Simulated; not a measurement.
# CaSiSe3 (built on the sites of a database entry of CaSiO3): following an unstable mode, part 2 of 2

Aim: this structure of CaSiSe3 (built on the sites of a database entry of CaSiO3) is to be tested for unstable modes, and one is followed downhill.

DFT PBEsol, scalar-relativistic, plane waves, PAW.

So far, highest frequency on the path or at a solved wavevector (cm⁻¹): step 2 (phonons on a q mesh) 325. Also lowest frequency on the path (cm⁻¹): step 2 -103.

The structure was built from a prototype and need not be the compound's stable phase.

## Step 6: Relaxation from the frozen mode

Starting from the lowest point found, all atoms and the cell are let go, so that strain and other modes of the same symmetry can join in.

Input file input.yaml:

```yaml
crystal:
  lattice:
    - [4.8490180453, 0.0, 0.0]
    - [0.0, 4.8490180453, 0.0]
    - [0.0, 0.0, 4.8490180453]
  atoms:
    - { symbol: Ca, position: [0.5, 0.5404349581, 0.5] }
    - { symbol: Si, position: [0.0, 0.0659927427, 0.0] }
    - { symbol: Se, position: [0.0, 0.5147735225, 0.0] }
    - { symbol: Se, position: [0.0, -0.0293819141, 0.5] }
    - { symbol: Se, position: [0.5, -0.0293819141, 0.0] }
kpoints:
  mp_grid: { grid: [8, 8, 8] }
hamiltonian:
  xc: pbesol
scf:
  occupations: { method: methfessel_paxton, width: 0.2 }
output:
  forces: true
  stress: true
  eigenvalues: true
relax:
  adjacent_minimum: "off"
  f_tol: 0.002
  max_steps: 120
  cell: { stress_tol: 0.03 }
```

Launch:

```console
> dft run input.yaml --threads 8 --pin off --max-ram 14336MiB --backend cpu --events-out ev --progress --plain --runs-dir out
```

Numbers of over 12 decimals in the logs are rounded to 6 here.

What it wrote:

```text
[...]
Crystal: 5 atoms, lattice volume = 114.015 Å³
Basis set: ecut = 420 eV, 2205 PW (Γ), exchange–correlation on 72×72×72 points (8 copies of the dense FFT grid, shifted against one another)
Bands: 38, of which v1, the nominal top of the filled ones, is band 31 counted from 1 (30 counted from 0)
Symmetry: 8 space group operations
[...]
k-points: 75 of 512 (time reversal used)
[...]
SCF iter   1: F=—  HF=-18691.079993 eV  |F-HF|=—  |Δ(HF+E_count)|=         —  Δρ=3.62e-3  dr2=3.01e-2  ethr=1.77e-3  ⟨swp⟩=7.3  Hψ=12661  notcnv=0
[...]
SCF iter   9: F=-18691.070839 eV  HF=-18691.070839 eV  |F-HF|=4.37e-9  |Δ(HF+E_count)|=   8.05e-9  S|Δr|=    0.00e0  Δρ=2.66e-6  dr2=1.76e-8  ethr=1.61e-10  ⟨swp⟩=8.8  Hψ=11964  notcnv=0
SCF 1 converged in 9 iterations: F = -18691.070839 eV  dr2 = 1.76e-8
[...]
relax step   1: F+E_penalty+E_count = -18691.07083917 eV  Δ(F+E_penalty+E_count) = +0.000e0 eV  max|allowed force component| = 8.680e-1 eV/Å  Δτ_max = 0.0000 Å  P = +1.189 GPa  Ω = 114.015 Å³  (9 SCF iters, dr2 threshold 1.00e-7 eV, accepted)
Crystal: 5 atoms, lattice volume = 115.039 Å³
Basis set: ecut = 420 eV, 2233 PW (Γ), exchange–correlation on 72×72×72 points (8 copies of the dense FFT grid, shifted against one another)
[...]
SCF iter   8: F=-18691.264992 eV  HF=-18691.264992 eV  |F-HF|=2.47e-8  |Δ(HF+E_count)|=   4.22e-8  S|Δr|=    0.00e0  Δρ=4.19e-6  dr2=6.01e-8  ethr=8.06e-10  ⟨swp⟩=5.1  Hψ=11240  notcnv=0
SCF 2 converged in 8 iterations: F = -18691.264992 eV  dr2 = 6.01e-8
[...]
relax step   2: F+E_penalty+E_count = -18691.26499227 eV  Δ(F+E_penalty+E_count) = -1.942e-1 eV  max|allowed force component| = 2.967e-1 eV/Å  Δτ_max = 0.0449 Å  P = +0.417 GPa  Ω = 115.039 Å³  energy of the carried Pulay correction = -8.782e-5 eV  (8 SCF iters, dr2 threshold 5.00e-7 eV, accepted)
Crystal: 5 atoms, lattice volume = 116.459 Å³
Basis set: ecut = 420 eV, 2265 PW (Γ), exchange–correlation on 72×72×72 points (8 copies of the dense FFT grid, shifted against one another)
[...]
SCF iter   7: F=-18691.509985 eV  HF=-18691.509985 eV  |F-HF|=2.16e-8  |Δ(HF+E_count)|=   3.64e-7  S|Δr|=    0.00e0  Δρ=7.19e-6  dr2=7.40e-8  ethr=8.06e-10  ⟨swp⟩=7.3  Hψ=15186  notcnv=0
SCF 3 converged in 7 iterations: F = -18691.509985 eV  dr2 = 7.40e-8
[...]
relax step   3: F+E_penalty+E_count = -18691.50998480 eV  Δ(F+E_penalty+E_count) = -2.450e-1 eV  max|allowed force component| = 6.392e-1 eV/Å  Δτ_max = 0.1227 Å  P = +0.526 GPa  Ω = 116.459 Å³  energy of the carried Pulay correction = -2.082e-4 eV  (7 SCF iters, dr2 threshold 5.00e-7 eV, accepted)
[... from here on, the SCF cycles and remarks between the steps are left out ...]
relax step   4: F+E_penalty+E_count = -18691.77279514 eV  Δ(F+E_penalty+E_count) = -2.628e-1 eV  max|allowed force component| = 4.346e-1 eV/Å  Δτ_max = 0.0850 Å  P = +0.610 GPa  Ω = 117.959 Å³  energy of the carried Pulay correction = -3.338e-4 eV  (7 SCF iters, dr2 threshold 5.00e-7 eV, accepted)
relax step   5: F+E_penalty+E_count = -18691.91446733 eV  Δ(F+E_penalty+E_count) = -1.417e-1 eV  max|allowed force component| = 5.827e-1 eV/Å  Δτ_max = 0.0721 Å  P = +0.602 GPa  Ω = 119.755 Å³  energy of the carried Pulay correction = -4.821e-4 eV  (6 SCF iters, dr2 threshold 5.00e-7 eV, accepted)
relax step   6: F+E_penalty+E_count = -18691.89499870 eV  Δ(F+E_penalty+E_count) = +1.947e-2 eV  max|allowed force component| = 5.702e-1 eV/Å  Δτ_max = 0.1784 Å  P = +0.070 GPa  Ω = 125.420 Å³  energy of the carried Pulay correction = -9.353e-4 eV  (7 SCF iters, dr2 threshold 5.00e-7 eV, rejected (line search))
relax step   7: F+E_penalty+E_count = -18691.95418209 eV  Δ(F+E_penalty+E_count) = -3.971e-2 eV  max|allowed force component| = 1.883e-1 eV/Å  Δτ_max = 0.0575 Å  P = +0.398 GPa  Ω = 121.136 Å³  energy of the carried Pulay correction = -5.946e-4 eV  (12 SCF iters, accepted)
relax step   8: F+E_penalty+E_count = -18691.96107274 eV  Δ(F+E_penalty+E_count) = -6.891e-3 eV  max|allowed force component| = 1.912e-2 eV/Å  Δτ_max = 0.0296 Å  P = -0.084 GPa  Ω = 122.843 Å³  energy of the carried Pulay correction = -7.318e-4 eV  (6 SCF iters, dr2 threshold 5.00e-7 eV, accepted)
relax step   9: F+E_penalty+E_count = -18691.96166538 eV  Δ(F+E_penalty+E_count) = -5.926e-4 eV  max|allowed force component| = 1.786e-2 eV/Å  Δτ_max = 0.0054 Å  P = +0.073 GPa  Ω = 122.413 Å³  energy of the carried Pulay correction = -6.975e-4 eV  (5 SCF iters, dr2 threshold 3.71e-7 eV, accepted)
relax step  10: F+E_penalty+E_count = -18691.96175029 eV  Δ(F+E_penalty+E_count) = -8.491e-5 eV  max|allowed force component| = 9.435e-4 eV/Å  Δτ_max = 0.0013 Å  P = +0.009 GPa  Ω = 122.538 Å³  energy of the carried Pulay correction = -7.074e-4 eV  (4 SCF iters, dr2 threshold 6.10e-8 eV, accepted)
relax step  11: F+E_penalty+E_count = -18691.98148613 eV  Δ(F+E_penalty+E_count) = -1.974e-2 eV  max|allowed force component| = 6.653e-3 eV/Å  Δτ_max = 0.0000 Å  P = +0.248 GPa  Ω = 122.538 Å³  stress off target by 6.61e-1 GPa  SCF on the basis re-selected at this cell (its energy is not comparable with the rows above)  (9 SCF iters)
relax step  12: F+E_penalty+E_count = -18691.98383298 eV  Δ(F+E_penalty+E_count) = -2.347e-3 eV  max|allowed force component| = 5.379e-3 eV/Å  Δτ_max = 0.0119 Å  P = +0.056 GPa  Ω = 123.386 Å³  energy of the carried Pulay correction = -7.083e-5 eV  (5 SCF iters, dr2 threshold 5.00e-7 eV, accepted)
relax step  13: F+E_penalty+E_count = -18691.98389792 eV  Δ(F+E_penalty+E_count) = -6.494e-5 eV  max|allowed force component| = 2.546e-3 eV/Å  Δτ_max = 0.0024 Å  P = -0.003 GPa  Ω = 123.591 Å³  energy of the carried Pulay correction = -8.835e-5 eV  (5 SCF iters, dr2 threshold 4.01e-8 eV, accepted)
relax step  14: F+E_penalty+E_count = -18691.98389890 eV  Δ(F+E_penalty+E_count) = -9.746e-7 eV  max|allowed force component| = 8.522e-4 eV/Å  Δτ_max = 0.0003 Å  P = -0.001 GPa  Ω = 123.588 Å³  energy of the carried Pulay correction = -8.808e-5 eV  (5 SCF iters, dr2 threshold 4.05e-10 eV, accepted)
Basis set: ecut = 420 eV, 2421 PW (Γ), exchange–correlation on 64×90×64 points (8 copies of the dense FFT grid, shifted against one another)
[...]
SCF iter   8: F=-18691.983990 eV  HF=-18691.983990 eV  |F-HF|=3.64e-12  |Δ(HF+E_count)|=  1.46e-11  S|Δr|=    0.00e0  Δρ=4.50e-8  dr2=3.87e-12  ethr=1.00e-12  ⟨swp⟩=5.8  Hψ=11953  notcnv=0
SCF 15 converged in 8 iterations: F = -18691.983990 eV  dr2 = 3.87e-12
relax step  15: F+E_penalty+E_count = -18691.98399039 eV  Δ(F+E_penalty+E_count) = -9.149e-5 eV  max|allowed force component| = 8.625e-4 eV/Å  Δτ_max = 0.0000 Å  P = -0.001 GPa  Ω = 123.588 Å³  stress off target by 1.18e-3 GPa  SCF on the basis re-selected at this cell (its energy is not comparable with the rows above)  (8 SCF iters)
[...]
SCF converged after 8 iterations
[...]
Free energy (F): -18691.983990 eV
[...]
Internal energy: -18691.980056 eV  (E = F + TS)
E sigma→0 (E₀):  -18691.983007 eV
Entropy (-TS):   -0.003934 eV (-0.787 meV/atom)
Fermi energy:    7.713339 eV
Step filling:    the computed levels leave a gap of 0.0060 eV = 0.0 smearing widths at the electron count; against every level under it full and every level over it empty, smearing changes F+E_penalty+E_count by -0.964 meV and its σ→0 estimate by +0.019 meV
[...]
--- Forces (eV/Å), atoms counted from 1 ---
  atom   1  Ca     0.00000000    -0.00015251    -0.00000000
  atom   2  Si     0.00000000     0.00086242    -0.00000000
  atom   3  Se     0.00000000    -0.00046136    -0.00000000
  atom   4  Se    -0.00000000    -0.00012447     0.00000000
  atom   5  Se     0.00000000    -0.00012447     0.00000000
  max |Σ_I F_I| component: 3.99e-7 eV/Å
--- Stress (GPa, compression-positive) ---
       -0.001175      -0.000000       0.000000
       -0.000000      -0.000786       0.000000
        0.000000       0.000000      -0.001175
  P = ⅓ Tr σ = -0.0010 GPa (-0.010 kbar)
--- Band table (eV; the first three rows and the last of 75) ---
  k-point 0: bands = [... 27 lower, 5.8772, 5.9096, 6.0734, 7.0789, 7.0789, 9.4450, 10.5131, 10.5852, ... 3 higher]
  k-point 1: bands = [... 27 lower, 5.7693, 5.8546, 6.0552, 6.8180, 7.0450, 9.7712, 10.3217, 10.4001, ... 3 higher]
  k-point 2: bands = [... 27 lower, 5.7277, 5.7406, 6.0381, 6.3056, 7.6533, 10.1405, 10.2147, 10.9276, ... 3 higher]
  k-point 74: bands = [... 27 lower, 6.3805, 6.3805, 7.3461, 8.1290, 8.7048, 9.6729, 10.8362, 10.8362, ... 3 higher]
--- Relaxed structure (13 steps of the walk, 12 accepted, 2 SCFs on fresh bases) ---
  F+E_penalty+E_count = -18691.98399039 eV   max|allowed force component| = 8.625e-4 eV/Å   (the final SCF, on the basis selected at the relaxed cell)
  cell:  # Å, volume = 123.5875 Å³
    - [4.537676, 0, 0]
    - [0, 6.002160, 0.0]
    - [0, 0.0, 4.537676]
  atoms:
    - { symbol: Ca, position: [0.5, 0.618538, 0.5] }
    - { symbol: Si, position: [0, 0.091183, 0] }
    - { symbol: Se, position: [0, 0.467134, 0] }
    - { symbol: Se, position: [0, -0.057209, 0.5] }
    - { symbol: Se, position: [0.5, -0.057209, 0] }
```

It took 37 s on 8 threads of Intel Xeon 6975P-C (Granite Rapids), shared host; peak memory 0.78 GiB; 4.5 min of CPU time.

Relaxation path:

```tsv
step	energy less that of the first step (eV)	largest force component (eV/Å)	pressure (GPa)	volume (Å³)
1	0.0000	0.8680	1.19	114.01
2	-0.1942	0.2967	0.42	115.04
3	-0.4391	0.6392	0.53	116.46
4	-0.7020	0.4346	0.61	117.96
5	-0.8436	0.5827	0.60	119.76
6	-0.8242	0.5702	0.07	125.42
7	-0.8833	0.1883	0.40	121.14
8	-0.8902	0.0191	-0.08	122.84
9	-0.8908	0.0179	0.07	122.41
10	-0.8909	0.0009	0.01	122.54
11*	-0.9106	0.0067	0.25	122.54
12	-0.9130	0.0054	0.06	123.39
13	-0.9131	0.0025	0.00	123.59
14	-0.9131	0.0009	0.00	123.59
15*	-0.9132	0.0009	0.00	123.59
```

Relaxation steps marked * repeat the geometry before them on a plane-wave basis chosen anew for their cell, so energy and pressure can jump there. Relaxation step 6 was tried and not accepted.

Forces are held to the 8 operations that the run works with; a distortion that breaks them can't arise in this run.

```tsv
cell as run	before	after	change
a (Å)	4.849	4.538	-6.4 %
b (Å)	4.849	6.002	+23.8 %
c (Å)	4.849	4.538	-6.4 %
volume (Å³/atom)	22.80	24.72	+8.4 %
```

The atoms that moved most (Å, as changes of fractional coordinates times the final cell):

```tsv
atom	dx	dy	dz	length
Ca1	0.000	0.469	0.000	0.469
Se3	0.000	-0.286	0.000	0.286
Se5	0.000	-0.167	0.000	0.167
Se4	0.000	-0.167	0.000	0.167
Si2	0.000	0.151	0.000	0.151
```

The relaxed structure:

```cif
data_structure
_symmetry_space_group_name_H-M 'P 1'
_symmetry_Int_Tables_number 1
_cell_length_a 4.5377
_cell_length_b 6.0022
_cell_length_c 4.5377
_cell_angle_alpha 90.000
_cell_angle_beta 90.000
_cell_angle_gamma 90.000
_cell_volume 123.59
loop_
_atom_site_label
_atom_site_type_symbol
_atom_site_fract_x
_atom_site_fract_y
_atom_site_fract_z
_atom_site_occupancy
Ca1 Ca 0.50000 0.61854 0.50000 1
Si2 Si 0.00000 0.09118 0.00000 1
Se3 Se 0.00000 0.46713 0.00000 1
Se4 Se 0.00000 0.94279 0.50000 1
Se5 Se 0.50000 0.94279 0.00000 1
```

This step gave:

- pressure: -0.001045 GPa
- volume per atom: 24.72 Å³

The distorted start has space group P4mm; the relaxation ends in P4mm.

## Step 7: The new phase in its own primitive cell

The relaxed structure is symmetrised, reduced to its primitive cell and relaxed tightly, as its phonons need.

input.yaml, the sections that differ from step 6:

```yaml
crystal:
  lattice:
    - [4.5376763199, 0.0, 0.0]
    - [0.0, 4.5376763199, 0.0]
    - [0.0, 0.0, 6.0021599295]
  atoms:
    - { symbol: Ca, position: [0.5, 0.5, 0.3814617804] }
    - { symbol: Si, position: [0.0, 0.0, 0.9088169938] }
    - { symbol: Se, position: [0.0, 0.0, 0.5328657674] }
    - { symbol: Se, position: [0.0, 0.5, 0.0572090317] }
    - { symbol: Se, position: [0.5, 0.0, 0.0572090317] }
kpoints:
  mp_grid: { grid: [8, 8, 6] }
relax:
  adjacent_minimum: "off"
  f_tol: 0.001
  max_steps: 60
  cell: { stress_tol: 0.01 }
# hamiltonian, scf, output: as in step 6
```

What it wrote:

```text
[...]
Crystal: 5 atoms, lattice volume = 123.588 Å³
Basis set: ecut = 420 eV, 2421 PW (Γ), exchange–correlation on 64×64×90 points (8 copies of the dense FFT grid, shifted against one another)
Bands: 38, of which v1, the nominal top of the filled ones, is band 31 counted from 1 (30 counted from 0)
Symmetry: 8 space group operations
[...]
k-points: 60 of 384 (time reversal used)
[...]
cell:  # Å, volume = 123.5875 Å³
    - [4.5376763199, 0.0, 0.0]
    - [0.0, 4.5376763199, 0.0]
    - [0.0, 0.0, 6.0021599295]
  atoms:
    - { symbol: Ca, position: [0.5, 0.5, 0.3814617804] }
    - { symbol: Si, position: [0.0, 0.0, 0.9088169938] }
    - { symbol: Se, position: [0.0, 0.0, 0.5328657674] }
    - { symbol: Se, position: [0.0, 0.5, 0.0572090317] }
    - { symbol: Se, position: [0.5, 0.0, 0.0572090317] }
[key lines of the parts left out:]
SCF converged after 7 iterations
Free energy (F): -18691.984008 eV
Fermi energy:    7.713369 eV
P = ⅓ Tr σ = -0.0011 GPa (-0.011 kbar)
```

Elapsed: 4.1 s, on 8 threads; peak memory 0.71 GiB.

Little changed from the start: no atom moved by 0.005 Å and no cell edge by 0.1 %.

This step gave:

| Quantity | Value |
| --- | --- |
| pressure | -0.001090 GPa |

The largest force component left is 0.77 meV/Å and the pressure is -0.001 GPa, within the tolerances set. The cell now holds 24.72 Å³/atom.

## Step 8: Modes of the new phase, k-mesh 8×8×6

A relaxed structure may still be a saddle point, so its zone-centre modes are computed. No field response is asked, since the mesh shows no gap.

Changes to input.yaml since step 7:

```diff
@@ -18,9 +18,4 @@
 output:
-  forces: true
-  stress: true
   eigenvalues: true
-relax:
-  adjacent_minimum: "off"
-  f_tol: 0.001
-  max_steps: 60
-  cell: { stress_tol: 0.01 }
+phonons:
+  method: dfpt
```

What it wrote:

```text
zone centre: on kpoints.mp_grid the ground state, and the responses unless they are solved on pairs of k-points, stand on 100 of the mesh's 384 k-points, reduced under 4 symmetry operations, with k and −k counted as one. Each operation leaves every solved displacement unchanged or reverses it
[...]
Crystal: 5 atoms, lattice volume = 123.588 Å³
Basis set: ecut = 420 eV, 2421 PW (Γ), exchange–correlation on 64×64×90 points (8 copies of the dense FFT grid, shifted against one another)
Bands: 38, of which v1, the nominal top of the filled ones, is band 31 counted from 1 (30 counted from 0)
Symmetry: 8 space group operations
k-points: 100 of 384 (irreducible under 4 space group operations, time reversal used)
[...]
SCF iter   1: F=—  HF=-18691.991242 eV  |F-HF|=—  |Δ(HF+E_count)|=         —  Δρ=3.51e-3  dr2=2.57e-2  ethr=1.77e-3  ⟨swp⟩=8.0  Hψ=17432  notcnv=0
[...]
SCF iter  11: F=-18691.984008 eV  HF=-18691.984008 eV  |F-HF|=7.28e-12  |Δ(HF+E_count)|=    0.00e0  S|Δr|=    0.00e0  Δρ=3.21e-8  dr2=1.23e-12  ethr=1.00e-12  ⟨swp⟩=5.0  Hψ=16488  notcnv=0
SCF 1 converged in 11 iterations: F = -18691.984008 eV  dr2 = 1.23e-12
[...]
DFPT response loops at Γ: preconditioner auto → Kerker (q_TF=auto, 2.432 Å⁻¹) (partly filled bands, converged f_vac=0.074); β = 1.00, the filter's whole step (`scf.mixing.beta` (0.50) is not read by the response loops under this deck's `scf.mixing.preconditioner`; to damp them name `kerker` or `kerker_dos`, under which they read `scf.mixing.beta`, and type it under 1.00, their step now; both keys bind the ground state too); Broyden in place of MSR1
SCF converged after 11 iterations
[...]
Free energy (F): -18691.984008 eV
[...]
Internal energy: -18691.980150 eV  (E = F + TS)
E sigma→0 (E₀):  -18691.983044 eV
Entropy (-TS):   -0.003858 eV (-0.772 meV/atom)
Fermi energy:    7.713370 eV
[...]
--- Band table (eV; the first three rows and the last of 100) ---
  k-point 0: bands = [... 27 lower, 5.8772, 5.9096, 6.0734, 7.0789, 7.0789, 9.4450, 10.5131, 10.5852, ... 3 higher]
  k-point 1: bands = [... 27 lower, 5.7938, 5.8539, 6.1008, 7.0565, 7.0565, 9.8714, 10.7148, 10.8354, ... 3 higher]
  k-point 2: bands = [... 27 lower, 5.6351, 5.7498, 6.2671, 7.0188, 7.0188, 10.3257, 10.9412, 11.0001, ... 3 higher]
  k-point 99: bands = [... 27 lower, 6.3805, 6.3805, 7.3461, 8.1289, 8.7049, 9.6729, 10.8362, 10.8362, ... 3 higher]
--- Phonons (Γ-DFPT): 9 representative perturbations + reference, on 100 of 384 k-points (Σ response iterations 27) ---
  k mesh reduced under 4 symmetry operations, with k and −k counted as one. Each operation leaves every solved displacement unchanged or reverses it
  ASR residual: 2.524e-5 → 0.000e0 eV/Å²; symmetrization residual: 5.762e-6 eV/Å²
  ASR residual per site (eV/Å²): 2.52e-5 2.08e-5 1.87e-5 1.07e-5 1.07e-5
[...]
non-analytic LO–TO correction: not included (Born effective charges unavailable; polar crystals: no LO–TO splitting at Γ)
```

The job ended after 32 s (8 threads; peak memory 1.8 GiB).

This step gave:

* sum-rule residual before enforcement: 2.52e-5 eV/Å²
* point group: 4mm
* highest optical mode at the zone centre (no LO-TO term): 446.7 cm⁻¹
* lowest optical zone-centre mode: 62.8 cm⁻¹

Patterns of degenerate modes are one choice out of their space. Modes at Γ, with each element's share of the kinetic energy:

```tsv
mode	frequency (cm⁻¹)	symmetry	Ca %	Si %	Se %
1	0.0	acoustic	13	9	78
2	0.0	acoustic	13	9	78
3	0.0	acoustic	13	9	78
4	62.8	E	18	4	78
5	62.8	E	18	4	78
6	95.4	E	17	20	63
7	95.4	E	17	20	63
8	115.7	B1	0	0	100
9	142.9	E	52	3	45
10	142.9	E	52	3	45
11	165.3	A1	82	1	17
12	184.2	A1	4	4	92
13	251.0	E	0	64	36
14	251.0	E	0	64	36
15	446.7	A1	1	86	13
```

Displacements in mode 4 (62.8 cm⁻¹), the largest set to 1:
```
Ca1  0.07 -0.87  0.00
Si2 -0.04  0.48  0.00
Se3 -0.08  1.00  0.00
Se4  0.07  0.10  0.00
Se5 -0.01 -0.83  0.00
```

Displacements in mode 8 (115.7 cm⁻¹), the largest set to 1:
```
Ca1  0.00  0.00  0.00
Si2  0.00  0.00  0.00
Se3  0.00  0.00  0.00
Se4  0.00  0.00  1.00
Se5  0.00  0.00 -1.00
```

Before it was imposed, the acoustic sum rule was missed by 2.5e-5 eV/Å². Small misses are needed for a sound result but don't prove that mesh and cutoff are converged. The lowest optical mode is real, 62.8 cm⁻¹.

## Step 9: What came out

| Property | Result |
| --- | --- |
| unstable mode of the parent | q = (0, 0, 0), 102i cm⁻¹ |
| depth at the lowest point sampled | 13.4 meV/atom |
| largest atomic shift at that point | 0.32 Å |
| space group reached (within 0.01 Å) | P4mm |
| energy gained over the parent (first relaxation, on the mesh of the frozen mode) | 196 meV/atom |
| volume per atom, phase reached | 24.7 Å³ |
| lowest optical zone-centre mode, phase reached | 62.8 cm⁻¹ |
| highest optical mode at the zone centre (no LO-TO term), phase reached | 447 cm⁻¹ |

What this shows: Along this mode the structure falls into P4mm, 196 meV/atom below the parent. At the parent's cell the well is 13.36 meV/atom deep on the steps tried, with its lowest point at a shift of 0.32 Å. Relaxing atoms and cell changes the gain by +182.80 meV/atom against the lowest step (energies at zero smearing). Most of the total comes from this relaxation. The new phase has no imaginary mode at the zone centre of its cell; other wavevectors were not checked. Of the 6 patterns followed to their end from this parent, this one ends 33.5 meV/atom above the lowest, Amm2. Each path keeps the symmetry of its pattern, so a lower phase may lie along a pattern not tried. With no gap, or one that is small against the smearing, the frequencies hang on the k mesh and the smearing, most of all near Kohn anomalies. The starting cell was built on a prototype and not taken from a measurement, so the phase need not exist.

[Logs are printed without paths, hosts, clocks, repeated set-up lines and the standing remarks that a program may print on its own settings, such as how far it seeks lower states.]

[Hosts, paths, dates, database ids (printed as entryN), source tags and the programs' standing remarks are cut or masked in the printed files.]
